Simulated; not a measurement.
Consider the energy of the reaction as written. Reaction: 2 cell B → cell A. A negative value means that the right-hand side lies lower.

Cell A: a slab of composition Sn4S4, 8 atoms, rectangular cell of 3.96 × 4.53 Å (17.9 Å²), symmetry P2₁/m, 8.4 Å thick under 16 Å of vacuum, in-plane vectors held at the given values, so it may be strained; planes from bottom to top: SnS × 4; a model cell; spin state with PBE: run without spin, k-point mesh 8×7×1.
```
CELL_PARAMETERS angstrom
      3.95686     0.00000     0.00000
      0.00000     4.53281     0.00000
      0.00000     0.00000    24.62080
ATOMIC_POSITIONS crystal
  Sn 0.25000 0.37087 0.32968
  Sn 0.75000 0.86902 0.44833
  S  0.75000 0.98123 0.34332
  S  0.25000 0.48096 0.43444
  Sn 0.75000 0.62913 0.67032
  Sn 0.25000 0.13098 0.55167
  S  0.25000 0.01877 0.65668
  S  0.75000 0.51904 0.56556
```

Cell B: a sheet of composition Sn2S2, 4 atoms, rectangular cell of 4.04 × 4.39 Å (17.8 Å²), symmetry Pmn2₁, 2.9 Å thick under 16 Å of vacuum, in-plane vectors relaxed; planes from bottom to top: SnS × 2; a model cell; spin state with PBE: run without spin, k-point mesh 10×8×1.
```
CELL_PARAMETERS angstrom
      4.04349     0.00000     0.00000
      0.00000     4.39212     0.00000
      0.00000     0.00000    18.86690
ATOMIC_POSITIONS crystal
  Sn 0.75000 0.88761 0.57815
  Sn 0.25000 0.38761 0.42185
  S  0.25000 0.48699 0.55745
  S  0.75000 0.98699 0.44255
```

Computed with an electronic-structure code (plane waves, PAW), the program's default PAW set, cutoff 420 eV, 500 eV for r2SCAN. The structures are at rest with PBE+D3(BJ), within the held lattices; other levels are single points on them. HSE06 runs on coarser k-point meshes, mended by the PBE difference between the two meshes. Neutral cells; Fermi-Dirac smearing of at most 0.05 eV in the solids, energies taken to zero width. The lattices are those relaxed with PBE+D3(BJ) or held as stated, so at other levels the solids can be strained, which adds to the spread. A dispersion term (D3(BJ), or D4 for r2SCAN) was computed beside these levels and is taken off wherever the name lacks it. No zero-point or thermal terms. No structure search was made; lower ones may exist. Spin-orbit coupling is left out. Values are for these cell sizes. Cell A has symmetry P2₁/m and got no random move, so less symmetric positions, which may lie lower, weren't tried. Cell B has symmetry Pmn2₁ and got no random move, so less symmetric positions, which may lie lower, weren't tried.

Give the value at the level PBE+D3(BJ).

-0.57 eV, for 2 cell B → cell A.

What do the other levels give, and how wide is the spread?


```
Level      value (eV)  less PBE+D3(BJ)
---------  ----------  ---------------
PBE             -0.15             0.42
r2SCAN          -0.26             0.31
r2SCAN+D4       -0.44             0.13
HSE06           -0.17             0.40
```

The levels span 0.42 eV, from PBE+D3(BJ) (-0.57) to PBE (-0.15).

The program is an electronic-structure code.
